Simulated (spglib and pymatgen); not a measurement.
Film: Cs2KNdBr6, Fm-3m (No. 225), a = b = c = 12.1307 Å, α = β = γ = 90.00°.

Substrate: InP, F-43m (No. 216), a = b = c = 5.9039 Å, α = β = γ = 90.00°; face (001).

Find a small coincidence cell for low-index faces of Cs2KNdBr6 on InP (001), and its misfit.

This is not unique; one that fits is lattice matching after Zur and McGill, cells up to 250 Å², about 3 % in length and 1 % in angle, strain as put on the film; geometry alone, chemistry at the interface ignored.

```json
[
 {"film face": "(001)", "film meshes": "1", "substrate meshes": "4", "area (Å²)": "69.7", "side 1 (Å)": "8.35", "side 2 (Å)": "8.35", "angle (°)": "90.0", "strain 1 (%)": "-2.7", "strain 2 (%)": "-2.7"},
 {"film face": "(110)", "film meshes": "none", "substrate meshes": "–", "area (Å²)": "–", "side 1 (Å)": "–", "side 2 (Å)": "–", "angle (°)": "–", "strain 1 (%)": "–", "strain 2 (%)": "–"},
 {"film face": "(111)", "film meshes": "none", "substrate meshes": "–", "area (Å²)": "–", "side 1 (Å)": "–", "side 2 (Å)": "–", "angle (°)": "–", "strain 1 (%)": "–", "strain 2 (%)": "–"},
 {"film face": "(211)", "film meshes": "1", "substrate meshes": "10", "area (Å²)": "174.3", "side 1 (Å)": "8.35", "side 2 (Å)": "20.87", "angle (°)": "90.0", "strain 1 (%)": "-2.7", "strain 2 (%)": "-0.7"}
]
```

InP: The structure is the DFT-relaxed one (GGA, GGA+U or r2SCAN) of Materials Project entry mp-20351.

Structure: Materials Project mp-1112758, relaxed with DFT. By spglib and pymatgen, symprec 0.01 Å.
